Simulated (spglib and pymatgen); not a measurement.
**BaBAsO₅: one structure**

Space group P3₁21 (No. 152); a = b = 7.4401 Å, c = 7.2015 Å, α = β = 90.00°, γ = 120.00°

| atom | site | symmetry | x | y | z |
|---|---|---|---|---|---|
| Ba | 3b | .2. | 0.3897 | 0.3897 | 0.5000 |
| B | 3b | .2. | 0.9045 | 0.9045 | 0.5000 |
| As | 3a | .2. | 0.3935 | 0.3935 | 0.0000 |
| O | 3a | .2. | 0.9739 | 0.9739 | 0.0000 |
| O | 6c | 1 | 0.5836 | 0.4327 | 0.1494 |
| O | 6c | 1 | 0.1774 | 0.3214 | 0.1458 |

List the spots of the zero-order Laue zone for the beam along [1 -1 0].

one of each Friedel pair, out to 0.62 1/Å (kinematic intensities, thin crystal, no double diffraction; above 0.5 % of the strongest):

```tsv
hkl	g (1/Å)	d (Å)	I (%)
110	0.269	3.720	100
111	0.303	3.305	5.7
1 1 -1	0.303	3.305	5.7
112	0.387	2.587	13
1 1 -2	0.387	2.587	13
003	0.417	2.401	42
113	0.496	2.017	4.7
1 1 -3	0.496	2.017	4.7
220	0.538	1.860	18
221	0.555	1.801	2.6
2 2 -1	0.555	1.801	2.6
222	0.605	1.653	16
2 2 -2	0.605	1.653	16
114	0.617	1.621	5.1
1 1 -4	0.617	1.621	5.1
```

Coordinates from mp-9784 of the Materials Project (computed, not measured). By spglib and pymatgen, symprec 0.01 Å.
